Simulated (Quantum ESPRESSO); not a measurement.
## YbIr: energy against a fixed spin moment

How stiff is the total moment of YbIr, and does E(M) have further minima?

Calculated with Quantum ESPRESSO 7.5; PBE; plane waves with SSSP 1.3 efficiency PBE potentials, no spin-orbit coupling.

### Step 1. The structure

It takes space group Pm-3m (No. 221, cubic). The conventional cell has a = 3.346 Å, b = 3.346 Å, c = 3.346 Å, α = 90.00°, β = 90.00°, γ = 90.00°. Nearest to Yb lie 8 Ir at 2.90 Å. Ir has 8 Yb at 2.90 Å nearest. Farther neighbours are not listed.

The cell comes from the Crystallography Open Database.

### Step 2. No moment imposed

Contents of pw.in:

```
&CONTROL
  calculation = 'scf'
  prefix = 'pwscf'
  outdir = './tmp'
  pseudo_dir = './pseudo'
  disk_io = 'nowf'
/
&SYSTEM
  ibrav = 0
  celldm(1) = 8
  nat = 2
  ntyp = 2
  ecutwfc = 50
  ecutrho = 400
  nbnd = 27
  occupations = 'smearing'
  smearing = 'fd'
  degauss = 0.00734986
  nspin = 2
  starting_magnetization(1) = 0.0417
  starting_magnetization(2) = 0
/
&ELECTRONS
  conv_thr = 4d-09
  electron_maxstep = 150
  mixing_beta = 0.3
/
ATOMIC_SPECIES
Yb    173.0540 Yb.paw.z_24.atompaw.wentzcovitch.v1.2.upf
Ir    192.2170 Ir_pbe_v1.2.uspp.F.UPF
CELL_PARAMETERS alat
   0.7903779516247    0.0000000000000    0.0000000000000
   0.0000000000000    0.7903779516247    0.0000000000000
   0.0000000000000    0.0000000000000    0.7903779516247
ATOMIC_POSITIONS crystal
Yb      0.0000000000    0.0000000000    0.0000000000
Ir      0.5000000000    0.5000000000    0.5000000000
K_POINTS automatic
8 8 8 0 0 0
```

Command:

```console
$ OMP_NUM_THREADS=1 mpirun -n 2 pw.x -nk 2 -in pw.in > pw.out
```

The log of the run:

```text
Program PWSCF v.7.5 starts

     file Yb.paw.z_24.atompaw.wentzcovitch.v1.2.upf: wavefunction(s)  6S 0P 5D 0D 4F 0F renormalized
     Message from routine setup:
     using ibrav=0 with symmetry is DISCOURAGED, use correct ibrav instead

     K-points division:     npool     =       2
     Subspace diagonalization in iterative solution of the eigenvalue problem:

     G-vector sticks info
     --------------------
     sticks:   dense  smooth     PW     G-vecs:    dense   smooth      PW
     Sum        1281     641    193                34265    12053    2103

     Using Slab Decomposition

     bravais-lattice index     =            0
     lattice parameter (alat)  =       8.0000  a.u.
     unit-cell volume          =     252.7985 (a.u.)^3
     number of atoms/cell      =            2
     number of atomic types    =            2
     number of electrons       =        39.00
     number of Kohn-Sham states=           27
     kinetic-energy cutoff     =      50.0000  Ry
     charge density cutoff     =     400.0000  Ry
     scf convergence threshold =      4.0E-09
     mixing beta               =       0.3000
     number of iterations used =            8  plain     mixing
     Exchange-correlation= SLA  PW   PBE  PBE
                           (   1   4   3   4   0   0   0)

     celldm(1)=   8.000000  celldm(2)=   0.000000  celldm(3)=   0.000000
     celldm(4)=   0.000000  celldm(5)=   0.000000  celldm(6)=   0.000000

     crystal axes: (cart. coord. in units of alat)
               a(1) = (   0.790378   0.000000   0.000000 )
               a(2) = (   0.000000   0.790378   0.000000 )
               a(3) = (   0.000000   0.000000   0.790378 )

     reciprocal axes: (cart. coord. in units 2 pi/alat)
               b(1) = (  1.265217  0.000000  0.000000 )
               b(2) = (  0.000000  1.265217  0.000000 )
               b(3) = (  0.000000  0.000000  1.265217 )

     PseudoPot. # 1 for Yb read from file:
     Yb.paw.z_24.atompaw.wentzcovitch.v1.2.upf
     Pseudo is Projector augmented-wave + core cor, Zval = 24.0
     Generated using ATOMPAW code
     Shape of augmentation charge: BESSEL
     Using radial grid of 1117 points,  8 beta functions with:
                l(1) =   0
                l(2) =   0
                l(3) =   1
                l(4) =   1
                l(5) =   2
                l(6) =   2
                l(7) =   3
                l(8) =   3
     Q(r) pseudized with 0 coefficients

     PseudoPot. # 2 for Ir read from file:
     Ir_pbe_v1.2.uspp.F.UPF
     Pseudo is Ultrasoft + core correction, Zval = 15.0
     Generated by new atomic code, or converted to UPF format
     Using radial grid of  983 points,  7 beta functions with:
                l(1) =   0
                l(2) =   0
                l(3) =   1
                l(4) =   1
                l(5) =   1
                l(6) =   2
                l(7) =   2
     Q(r) pseudized with  8 coefficients,  rinner =    1.400   1.400   1.400
                                                       1.400   1.400

     atomic species   valence    mass     pseudopotential
     Yb               24.00   173.05400     Yb( 1.00)
     Ir               15.00   192.21700     Ir( 1.00)

     Starting magnetic structure
     atomic species   magnetization
     Yb              0.042
     Ir              0.000

     48 Sym. Ops., with inversion, found

   Cartesian axes

     site n.     atom                  positions (alat units)
         1        Yb     tau(   1) = (   0.0000000   0.0000000   0.0000000  )
         2        Ir     tau(   2) = (   0.3951890   0.3951890   0.3951890  )

     number of k points=    35  Fermi-Dirac smearing, width (Ry)=  0.0073
                       cart. coord. in units 2pi/alat
        k(    1) = (   0.0000000   0.0000000   0.0000000), wk =   0.0019531
        k(    2) = (   0.0000000   0.0000000   0.1581522), wk =   0.0117188
        k(    3) = (   0.0000000   0.0000000   0.3163044), wk =   0.0117188
        k(    4) = (   0.0000000   0.0000000   0.4744566), wk =   0.0117188
        k(    5) = (   0.0000000   0.0000000  -0.6326087), wk =   0.0058594
        [... 30 further k-points ...]

     Dense  grid:    34265 G-vectors     FFT dimensions: (  45,  45,  45)

     Smooth grid:    12053 G-vectors     FFT dimensions: (  30,  30,  30)

     Generating pointlists ...
     new r_m :   0.2824 (alat units)  2.2588 (a.u.) for type    1
     new r_m :   0.2824 (alat units)  2.2588 (a.u.) for type    2

     Initial potential from superposition of free atoms

     starting charge      38.4960, renormalised to      39.0000

     negative rho (up, down):  1.846E-01 1.847E-01
     Starting wfcs are   44 randomized atomic wfcs
     Checking if some PAW data can be deallocated...

     Self-consistent Calculation

     iteration #  1     ecut=    50.00 Ry     beta= 0.30
     Davidson diagonalization with overlap
     ethr =  1.00E-02,  avg # of iterations =  2.5

     negative rho (up, down):  1.685E-01 1.684E-01

     total energy              =   -1192.53702424 Ry
     estimated scf accuracy    <       1.49413621 Ry

     total magnetization       =     0.28 Bohr mag/cell
     absolute magnetization    =     0.28 Bohr mag/cell

     iteration #  2     ecut=    50.00 Ry     beta= 0.30
     Davidson diagonalization with overlap
     ethr =  3.83E-03,  avg # of iterations =  2.0

     negative rho (up, down):  1.698E-01 1.698E-01

     total energy              =   -1191.88613884 Ry
     estimated scf accuracy    <       8.45832087 Ry

     total magnetization       =     3.05 Bohr mag/cell
     absolute magnetization    =     3.05 Bohr mag/cell

     iteration #  3     ecut=    50.00 Ry     beta= 0.30
     Davidson diagonalization with overlap
     ethr =  3.83E-03,  avg # of iterations =  2.0

     negative rho (up, down):  1.681E-01 1.680E-01

     total energy              =   -1192.93264335 Ry
     estimated scf accuracy    <       0.36329342 Ry

     total magnetization       =     0.06 Bohr mag/cell
     absolute magnetization    =     0.06 Bohr mag/cell

     [... further iterations left out ...]

     iteration # 20     ecut=    50.00 Ry     beta= 0.30
     Davidson diagonalization with overlap
     ethr =  7.34E-08,  avg # of iterations =  1.0

     negative rho (up, down):  1.640E-01 1.628E-01

     total energy              =   -1192.95972170 Ry
     estimated scf accuracy    <       0.00000830 Ry

     total magnetization       =     0.40 Bohr mag/cell
     absolute magnetization    =     0.42 Bohr mag/cell

     iteration # 21     ecut=    50.00 Ry     beta= 0.30
     Davidson diagonalization with overlap
     ethr =  2.13E-08,  avg # of iterations =  1.0

     negative rho (up, down):  1.640E-01 1.628E-01

     total energy              =   -1192.95972267 Ry
     estimated scf accuracy    <       0.00000145 Ry

     total magnetization       =     0.40 Bohr mag/cell
     absolute magnetization    =     0.42 Bohr mag/cell

     iteration # 22     ecut=    50.00 Ry     beta= 0.30
     Davidson diagonalization with overlap
     ethr =  3.73E-09,  avg # of iterations =  1.3

     negative rho (up, down):  1.640E-01 1.628E-01

     total energy              =   -1192.95972288 Ry
     estimated scf accuracy    <       0.00000070 Ry

     total magnetization       =     0.40 Bohr mag/cell
     absolute magnetization    =     0.42 Bohr mag/cell

     iteration # 23     ecut=    50.00 Ry     beta= 0.30
     Davidson diagonalization with overlap
     ethr =  1.80E-09,  avg # of iterations =  1.0

     negative rho (up, down):  1.640E-01 1.628E-01

     Magnetic moment per site  (integrated on atomic sphere of radius R)
     atom   1 (R=0.282)  charge= 21.9507  magn=  0.3773
     atom   2 (R=0.282)  charge= 13.3928  magn=  0.0306

     End of self-consistent calculation

     [... lines left out ...]
     the Fermi energy is    19.7538 ev

!    total energy              =   -1192.95972294 Ry
     estimated scf accuracy    <          1.8E-09 Ry
     smearing contrib. (-TS)   =      -0.01231239 Ry
     internal energy E=F+TS    =   -1192.94741055 Ry

     The total energy is F=E-TS. E is the sum of the following terms:
     one-electron contribution =    -330.18121384 Ry
     hartree contribution      =     163.75710904 Ry
     xc contribution           =     -88.82048304 Ry
     ewald contribution        =    -450.74466805 Ry
     one-center paw contrib.   =    -486.95815466 Ry

     total magnetization       =     0.40 Bohr mag/cell
     absolute magnetization    =     0.42 Bohr mag/cell

     convergence has been achieved in  23 iterations

=------------------------------------------------------------------------------=
   JOB DONE.
=------------------------------------------------------------------------------=
```

It took 93 s on 2 MPI ranks of Arm Neoverse V1, shared host; peak memory 0.49 GiB; 3.1 min of CPU time.

Spin moment in the atom's sphere by atom:

| atom | spin moment in the atom's sphere (μB) |
| --- | --- |
| Yb1 | 0.377 |
| Ir2 | 0.031 |

This step gave:

- smearing term TS: 0.1675 eV
- magnetization: 0.402 μB
- absolute magnetization: 0.42 μB
- final state: ferromagnetic

### Step 3. Moment fixed at 0 μB

The two spin channels are filled to separate Fermi energies, so that the total moment meets the target. Half of the up one less the down one is the slope dE/dM.

Changes to pw.in since step 2:

```diff
@@ -19,4 +19,5 @@
   nspin = 2
-  starting_magnetization(1) = 0.0417
+  starting_magnetization(1) = 0.0021
   starting_magnetization(2) = 0
+  tot_magnetization = 0
 /
```

The log of the run:

```text
     [... lines left out ...]
Program PWSCF v.7.5 starts
     [... lines left out ...]
     number of atoms/cell      =            2
     [... lines left out ...]
     number of electrons       =        39.00 (up:  19.50, down:  19.50)
     number of Kohn-Sham states=           27
     kinetic-energy cutoff     =      50.0000  Ry
     charge density cutoff     =     400.0000  Ry
     scf convergence threshold =      4.0E-09
     [... lines left out ...]
     48 Sym. Ops., with inversion, found
     [... lines left out ...]
     number of k points=    35  Fermi-Dirac smearing, width (Ry)=  0.0073
     [... lines left out ...]
     iteration # 18     ecut=    50.00 Ry     beta= 0.30
     [... lines left out ...]
     Magnetic moment per site  (integrated on atomic sphere of radius R)
     atom   1 (R=0.282)  charge= 21.9543  magn= -0.0000
     atom   2 (R=0.282)  charge= 13.3923  magn=  0.0000
     [... lines left out ...]
     the spin up/dw Fermi energies are    19.7374   19.7373 ev
!    total energy              =   -1192.95938432 Ry
     estimated scf accuracy    <          1.7E-09 Ry
     smearing contrib. (-TS)   =      -0.01315637 Ry
     [... lines left out ...]
     total magnetization       =    -0.00 Bohr mag/cell
     absolute magnetization    =     0.00 Bohr mag/cell
     convergence has been achieved in  18 iterations
```

Elapsed: 76 s, on 2 MPI ranks; peak memory 0.49 GiB.

Read from the output:

```
magnetization                                 : 0 μB
absolute magnetization                        : 0 μB
half the difference of the two Fermi energies : 0 meV
largest moment                                : 0 μB
```

### Step 4. Moment fixed at 0.1 μB

Changes to pw.in since step 3:

```diff
@@ -14,3 +14,3 @@
   ecutrho = 400
-  nbnd = 27
+  nbnd = 28
   occupations = 'smearing'
@@ -19,5 +19,5 @@
   nspin = 2
-  starting_magnetization(1) = 0.0021
+  starting_magnetization(1) = 0.0042
   starting_magnetization(2) = 0
-  tot_magnetization = 0
+  tot_magnetization = 0.1
 /
```

The log of the run:

```text
     [... lines left out ...]
Program PWSCF v.7.5 starts
     [... lines left out ...]
     number of atoms/cell      =            2
     [... lines left out ...]
     number of electrons       =        39.00 (up:  19.55, down:  19.45)
     number of Kohn-Sham states=           28
     kinetic-energy cutoff     =      50.0000  Ry
     charge density cutoff     =     400.0000  Ry
     scf convergence threshold =      4.0E-09
     [... lines left out ...]
     48 Sym. Ops., with inversion, found
     [... lines left out ...]
     number of k points=    35  Fermi-Dirac smearing, width (Ry)=  0.0073
     [... lines left out ...]
     iteration # 26     ecut=    50.00 Ry     beta= 0.30
     [... lines left out ...]
     Magnetic moment per site  (integrated on atomic sphere of radius R)
     atom   1 (R=0.282)  charge= 21.9542  magn=  0.1031
     atom   2 (R=0.282)  charge= 13.3923  magn=  0.0009
     [... lines left out ...]
     the spin up/dw Fermi energies are    19.7276   19.7479 ev
!    total energy              =   -1192.95942261 Ry
     estimated scf accuracy    <          2.3E-09 Ry
     smearing contrib. (-TS)   =      -0.01308942 Ry
     [... lines left out ...]
     total magnetization       =     0.10 Bohr mag/cell
     absolute magnetization    =     0.11 Bohr mag/cell
     convergence has been achieved in  26 iterations
```

The job ended after 2 min (2 MPI ranks; peak memory 0.49 GiB).

Spin moment in the atom's sphere by atom:

| atom | spin moment in the atom's sphere (μB) |
| --- | --- |
| Yb1 | 0.103 |
| Ir2 | 0.001 |

Read from the output:

```yaml
magnetization: 0.1 μB
absolute_magnetization: 0.114 μB
half_the_difference_of_the_two_fermi_energies: -10.1 meV
```

### Step 5. Moment fixed at 0.2 μB

Changes to pw.in since step 4:

```diff
@@ -19,5 +19,5 @@
   nspin = 2
-  starting_magnetization(1) = 0.0042
+  starting_magnetization(1) = 0.0083
   starting_magnetization(2) = 0
-  tot_magnetization = 0.1
+  tot_magnetization = 0.2
 /
```

The log of the run:

```text
     [... lines left out ...]
Program PWSCF v.7.5 starts
     [... lines left out ...]
     number of atoms/cell      =            2
     [... lines left out ...]
     number of electrons       =        39.00 (up:  19.60, down:  19.40)
     number of Kohn-Sham states=           28
     kinetic-energy cutoff     =      50.0000  Ry
     charge density cutoff     =     400.0000  Ry
     scf convergence threshold =      4.0E-09
     [... lines left out ...]
     48 Sym. Ops., with inversion, found
     [... lines left out ...]
     number of k points=    35  Fermi-Dirac smearing, width (Ry)=  0.0073
     [... lines left out ...]
     iteration # 21     ecut=    50.00 Ry     beta= 0.30
     [... lines left out ...]
     Magnetic moment per site  (integrated on atomic sphere of radius R)
     atom   1 (R=0.282)  charge= 21.9535  magn=  0.2030
     atom   2 (R=0.282)  charge= 13.3925  magn=  0.0043
     [... lines left out ...]
     the spin up/dw Fermi energies are    19.7229   19.7567 ev
!    total energy              =   -1192.95952529 Ry
     estimated scf accuracy    <          4.3E-10 Ry
     smearing contrib. (-TS)   =      -0.01290169 Ry
     [... lines left out ...]
     total magnetization       =     0.20 Bohr mag/cell
     absolute magnetization    =     0.22 Bohr mag/cell
     convergence has been achieved in  21 iterations
```

Run time: 92 s. Hardware: 2 MPI ranks; peak memory 0.49 GiB; 3.1 min of CPU time.

Read from the output:

- magnetization: 0.2 μB
- absolute magnetization: 0.225 μB
- half the difference of the two Fermi energies: -16.9 meV
- largest moment: 0.2030 μB

### Step 6. All moments

The runs not shown differ in the target, the start and the number of states alone. The point at 0.40 μB is the free run, entered with slope zero.

The energy over the lowest by total spin moment:

| total spin moment (μB a cell) | energy over the lowest (meV a cell) |
| --- | --- |
| 0.000 | 4.61 |
| 0.100 | 4.09 |
| 0.200 | 2.69 |
| 0.301 | 0.948 |
| 0.401 | 0 |
| 0.402 | 9.3e-5 |
| 0.501 | 1.60 |
| 0.601 | 7.65 |
| 0.701 | 19.4 |
| 0.801 | 37.2 |
| 0.902 | 61.3 |
| 1.002 | 90.4 |

dE/dM against total spin moment:

| total spin moment (μB a cell) | dE/dM (meV/μB) |
| --- | --- |
| 0.000 | 0.0117 |
| 0.100 | -10.1 |
| 0.200 | -16.9 |
| 0.301 | -15.7 |
| 0.401 | -0.136 |
| 0.402 | 0 |
| 0.501 | 35.6 |
| 0.601 | 87.4 |
| 0.701 | 148 |
| 0.801 | 209 |
| 0.902 | 266 |
| 1.002 | 315 |

Table of largest site moment by total spin moment:

| total spin moment (μB a cell) | largest site moment (μB) |
| --- | --- |
| 0.000 | 4.7e-6 |
| 0.100 | 0.103 |
| 0.200 | 0.203 |
| 0.301 | 0.297 |
| 0.401 | 0.377 |
| 0.402 | 0.377 |
| 0.501 | 0.438 |
| 0.601 | 0.483 |
| 0.701 | 0.520 |
| 0.801 | 0.549 |
| 0.902 | 0.573 |
| 1.002 | 0.592 |

### Step 7. Summary of results

- moment of the free run: 0.40 μB a cell
- energy at zero total moment: 4.61 meV a cell over the lowest
- ΔE/ΔM² from the lowest point to 0.60 and to 0.20 μB: 191 and 67 meV/μB²

In words: At zero total moment the site moments vanish, so the 4.6 meV a cell is the energy of forming them. The points show one minimum alone. The cell holds one seeded atom, so opposed orders, which may lie lower, cannot form in it. Open 4f shells have many stationary orbital fillings, so the state need not be the lowest, and spin-only moments miss the orbital part. Without a U the 4f states are treated as itinerant, which they seldom are. Energies are free energies at an electronic temperature of 1160 K, which lowers moments and differences where the moments are itinerant.

[Logs and program files are shortened in this print: banners, set-up blocks, solver, clock and traceback lines can be left out without a mark of their own.]

[Logs are printed without paths, hosts, clocks, repeated set-up lines and the standing remarks that a program may print on its own settings, such as how far it seeks lower states.]

[Hosts, paths, dates, database ids (printed as entryN), source tags and the programs' standing remarks are cut or masked in the printed files.]

[Where a cell is said to come from a database of computed structures, the database is the Materials Project.]
